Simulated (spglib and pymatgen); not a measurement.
Space group P-1 (No. 2); a = 7.084 Å, b = 7.325 Å, c = 7.933 Å, α = 103.40°, β = 95.28°, γ = 90.05°

```csv
atom,site,symmetry,x,y,z
Ca,2i,1,0.4708,0.2493,0.4948
Ca,2i,1,0.2363,0.0701,0.7956
Ca,2i,1,0.7607,0.4234,0.2000
Si,2i,1,0.0570,0.7234,0.3970
Si,2i,1,0.2695,0.9539,0.1849
Si,2i,1,0.2691,0.3878,0.1847
O,2i,1,0.0930,0.5125,0.2723
O,2i,1,0.0940,0.8710,0.2710
O,2i,1,0.2271,0.1792,0.2195
O,2i,1,0.1695,0.2736,0.5973
O,2i,1,0.7362,0.1329,0.0196
O,2i,1,0.7347,0.6270,0.0186
O,2i,1,0.4639,0.4637,0.3033
O,2i,1,0.5350,0.0632,0.6983
O,2i,1,0.7994,0.2316,0.4290
```

Task: Generate every atomic position in the conventional cell.

Result: 30 atoms, in fractional coordinates:

```json
[
 {"atom": "Ca", "x": "0.4708", "y": "0.2493", "z": "0.4948"},
 {"atom": "Ca", "x": "0.5292", "y": "0.7507", "z": "0.5052"},
 {"atom": "Ca", "x": "0.2363", "y": "0.0701", "z": "0.7956"},
 {"atom": "Ca", "x": "0.7637", "y": "0.9299", "z": "0.2044"},
 {"atom": "Ca", "x": "0.2393", "y": "0.5766", "z": "0.8000"},
 {"atom": "Ca", "x": "0.7607", "y": "0.4234", "z": "0.2000"},
 {"atom": "Si", "x": "0.0570", "y": "0.7234", "z": "0.3970"},
 {"atom": "Si", "x": "0.9430", "y": "0.2766", "z": "0.6030"},
 {"atom": "Si", "x": "0.2695", "y": "0.9539", "z": "0.1849"},
 {"atom": "Si", "x": "0.7305", "y": "0.0461", "z": "0.8151"},
 {"atom": "Si", "x": "0.2691", "y": "0.3878", "z": "0.1847"},
 {"atom": "Si", "x": "0.7309", "y": "0.6122", "z": "0.8153"},
 {"atom": "O", "x": "0.0930", "y": "0.5125", "z": "0.2723"},
 {"atom": "O", "x": "0.9070", "y": "0.4875", "z": "0.7277"},
 {"atom": "O", "x": "0.0940", "y": "0.8710", "z": "0.2710"},
 {"atom": "O", "x": "0.9060", "y": "0.1290", "z": "0.7290"},
 {"atom": "O", "x": "0.2271", "y": "0.1792", "z": "0.2195"},
 {"atom": "O", "x": "0.7729", "y": "0.8208", "z": "0.7805"},
 {"atom": "O", "x": "0.1695", "y": "0.2736", "z": "0.5973"},
 {"atom": "O", "x": "0.8305", "y": "0.7264", "z": "0.4027"},
 {"atom": "O", "x": "0.2638", "y": "0.8671", "z": "0.9804"},
 {"atom": "O", "x": "0.7362", "y": "0.1329", "z": "0.0196"},
 {"atom": "O", "x": "0.2653", "y": "0.3730", "z": "0.9814"},
 {"atom": "O", "x": "0.7347", "y": "0.6270", "z": "0.0186"},
 {"atom": "O", "x": "0.4639", "y": "0.4637", "z": "0.3033"},
 {"atom": "O", "x": "0.5361", "y": "0.5363", "z": "0.6967"},
 {"atom": "O", "x": "0.4650", "y": "0.9368", "z": "0.3017"},
 {"atom": "O", "x": "0.5350", "y": "0.0632", "z": "0.6983"},
 {"atom": "O", "x": "0.2006", "y": "0.7684", "z": "0.5710"},
 {"atom": "O", "x": "0.7994", "y": "0.2316", "z": "0.4290"}
]
```

Coordinates from mp-4429 of the Materials Project (computed, not measured). By spglib and pymatgen, symprec 0.01 Å.
